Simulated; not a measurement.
Some atoms of an NVE trajectory of AlN (zinc blende; a metastable form), cell Al32N32, with the crystal as the starting point [in the run: it stayed crystalline; mean temperature 1426 K (target 1400 K); density 3.11 g/cm³, volume +4 % from the start crystal's; mean pressure 0.4 GPa against a target of 0; under uneven stress (diagonal components 0.8 GPa apart)]; time step 1.0 fs, velocity Verlet. Computed with PBE (plane waves, PAW). On the run's last frame a denser k-mesh moved the forces by 0.024 eV/Å rms, the static pressure by 0.21 GPa and the free energy by -15 meV/atom, which is about how far such values are converged.

```json
[
 {"atom": "N1", "mass (u)": "14.007", "x y z (Å)": "1.25446 0.72853 3.24792", "v (Å/fs)": "0.004488 -0.007078 -0.014597", "F (eV/Å)": "2.7362 0.7950 -1.9397"},
 {"atom": "N3", "mass (u)": "14.007", "x y z (Å)": "3.63362 0.94261 0.82974", "v (Å/fs)": "0.007481 -0.002518 -0.015220", "F (eV/Å)": "-0.7078 -0.9153 -0.0460"},
 {"atom": "Al16", "mass (u)": "26.982", "x y z (Å)": "2.57525 1.94191 3.97555", "v (Å/fs)": "0.012873 0.001775 -0.009055", "F (eV/Å)": "-2.9767 -1.5658 4.1323"},
 {"atom": "N28", "mass (u)": "14.007", "x y z (Å)": "3.82563 7.29857 7.60354", "v (Å/fs)": "-0.013210 -0.003512 -0.010264", "F (eV/Å)": "-2.6785 1.9771 -1.1249"},
 {"atom": "Al29", "mass (u)": "26.982", "x y z (Å)": "0.20138 4.01705 4.22154", "v (Å/fs)": "-0.001103 -0.002580 -0.000190", "F (eV/Å)": "1.6851 1.2860 -1.2652"},
 {"atom": "Al32", "mass (u)": "26.982", "x y z (Å)": "2.46860 6.45023 4.24831", "v (Å/fs)": "-0.001116 0.001301 0.006921", "F (eV/Å)": "-1.1305 -2.1517 0.9358"},
 {"atom": "N34", "mass (u)": "14.007", "x y z (Å)": "5.69255 3.33329 0.78784", "v (Å/fs)": "0.010931 -0.004002 0.003160", "F (eV/Å)": "-0.1448 -3.1938 -1.2768"},
 {"atom": "N42", "mass (u)": "14.007", "x y z (Å)": "5.80470 3.19687 5.49605", "v (Å/fs)": "0.006026 0.000956 -0.003607", "F (eV/Å)": "-0.5129 -1.2215 -1.1738"}
]
```

Task: Give their positions one step later.

Result: x' = x + vΔt + FΔt²/(2m), with 1 eV/(Å·u) = 0.0096485 Å/fs².
```
atom             x' y' z' (Å)
----  -----------------------
N1    1.25989 0.72173 3.23266
N3    3.64086 0.93978 0.81451
Al16  2.58759 1.94340 3.96723
N28   3.81150 7.29573 7.59289
Al29  0.20058 4.01470 4.22112
Al32  2.46729 6.45115 4.25539
N34   5.70343 3.32818 0.79056
N42   5.81055 3.19741 5.49203
```
